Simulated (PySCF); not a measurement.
Be(SeH)(OSiH3) (BeH4OSeSi), SMILES [SiH3][O][Be][SeH].

Coordinates come from a PBE0-D3(BJ)/def2-SVP optimisation. The structure was generated by enumeration; whether it is a known compound was not checked. Other conformers were not sampled.

Two levels are set side by side: PBE/def2-TZVPD (PySCF) and PBE0/def2-TZVPD (PySCF). Same geometry, gas phase. Differences are taken from unrounded values.

```json
[
 {"quantity": "orbital gap (eV)", "PBE0": "6.47"},
 {"quantity": "highest occupied level (eV)", "PBE0": "-7.22"},
 {"quantity": "lowest empty level (eV)", "PBE0": "-0.75"},
 {"quantity": "dipole moment (D)", "PBE0": "0.88"},
 {"quantity": "mean polarisability (bohr³)", "PBE0": "75.2"}
]
```

Question: What does PBE give, and how far is it from PBE0? (An estimate is asked for; the answer gives what the named calculation found.)

Answer: 
| quantity | PBE | PBE minus PBE0 |
|---|---|---|
| orbital gap (eV) | 4.64 | -1.83 |
| highest occupied level (eV) | -6.09 | 1.13 |
| lowest empty level (eV) | -1.45 | -0.70 |
| dipole moment (D) | 0.81 | -0.07 |
| mean polarisability (bohr³) | 79.2 | 4.1 |

Without exact exchange PBE keeps part of each electron's self-repulsion, which lifts occupied levels and narrows the gap. PBE's more diffuse valence density responds more strongly to a field. Differences between two approximate levels are no errors against the true value.

Rough cost on one machine, each run with all the roots and properties that it gave: PBE0 against PBE within a factor of 2.
